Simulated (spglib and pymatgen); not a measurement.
Simulated powder pattern, Fe Kα, λ = 1.93735 Å (kinematic, ideal powder, no thermal factors, no anomalous dispersion; the 14 strongest lines at most, above 1 %, up to 2θ = 90°):

| 2θ (°) | I/Imax (%) |
|---|---|
| 13.21 | 16 |
| 25.01 | 71 |
| 28.39 | 77 |
| 36.83 | 100 |
| 44.06 | 40 |
| 46.20 | 23 |
| 48.07 | 13 |
| 52.21 | 22 |
| 53.25 | 14 |
| 58.73 | 31 |
| 61.12 | 20 |
| 72.82 | 15 |
| 76.25 | 25 |
| 78.37 | 13 |

Task: Pick the candidate that matches the pattern.
A. KTl(SO4)2, R32, hexagonal axes (No. 155), a = b = 4.9686 Å, c = 26.1749 Å, α = β = 90.00°, γ = 120.00°
B. RbTl(SO4)2, R32, hexagonal axes (No. 155), a = b = 4.8963 Å, c = 25.8245 Å, α = β = 90.00°, γ = 120.00°
C. TlV(SO4)2, P321 (No. 150), a = b = 5.1649 Å, c = 8.4238 Å, α = β = 90.00°, γ = 120.00°
D. TlV3(CrS4)2, C2/m (No. 12), a = 17.3132 Å, b = 3.3537 Å, c = 8.7843 Å, α = γ = 90.00°, β = 102.93°

Result: C, TlV(SO4)2, P321 (No. 150), a = b = 5.1649 Å, c = 8.4238 Å, α = β = 90.00°, γ = 120.00°

Other candidates: KTl(SO4)2, DFT-relaxed, Materials Project mp-1211257; RbTl(SO4)2, DFT-relaxed, Materials Project mp-556120; TlV3(CrS4)2, DFT-relaxed, Materials Project mp-554140.

Structure: Materials Project mp-1208013, relaxed with DFT. Worked out with spglib and pymatgen to 0.01 Å.
